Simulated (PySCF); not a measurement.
Ga(H)2(F)(HOMe) (CH6FGaO), SMILES CO.[F][GaH2] (of its parts, which are bonded in the computed structure), neutral, multiplicity 1. Atoms are numbered in the order given.

```xyz
10

Ga    -0.8356     0.0574    -0.0756
H     -1.3230    -0.0358     1.4086
H     -1.4610    -0.5517    -1.3796
F      0.1452     1.5262    -0.3952
C      2.0171    -0.5501     0.7063
O      0.9109    -1.1366    -0.0167
H      2.8955    -1.2059     0.6247
H      1.6961    -0.4923     1.7532
H      2.2226     0.4604     0.3278
H      1.1773    -1.2978    -0.9372
```

Geometry optimised at TPSSh-D3(BJ)/def2-SVP. The structure was generated by enumeration; whether it is a known compound was not checked.

These are TDA-PBE/def2-SVPD in PySCF values and carry that method's errors.

Vertical excitations. Isolated molecule, no solvent.

Q: List the lowest excited states. (The exact figures need the calculation; the answer reports its results.)

A: 
```
state  energy (eV)  λ (nm)      f                                            main pairs
-----  -----------  ------  -----  ----------------------------------------------------
S1            5.57     222  0.003                                       HOMO→LUMO 100 %
S2            6.54     189  0.002                                      HOMO→LUMO+1 96 %
S3            6.80     182  0.037                                      HOMO−1→LUMO 95 %
S4            6.97     178  0.002                                      HOMO−2→LUMO 97 %
S5            7.06     176  0.039  HOMO→LUMO+2 63 %, HOMO−3→LUMO 17 %, HOMO→LUMO+4 10 %
S6            7.12     174  0.023                    HOMO−3→LUMO 76 %, HOMO→LUMO+2 15 %
S7            7.25     171  0.043                                      HOMO→LUMO+3 84 %
S8            7.33     169  0.014                                      HOMO−4→LUMO 82 %
S9            7.58     164  0.093                    HOMO→LUMO+4 72 %, HOMO→LUMO+5 15 %
S10           7.64     162  0.006                                    HOMO−1→LUMO+1 91 %
T1            5.42     229      0                                        HOMO→LUMO 99 %
T2            6.25     198      0                                      HOMO→LUMO+1 90 %
T3            6.49     191      0                                      HOMO−1→LUMO 98 %
T4            6.55     189      0                                      HOMO→LUMO+2 75 %
```
Triplets are in the Tamm–Dancoff approximation.
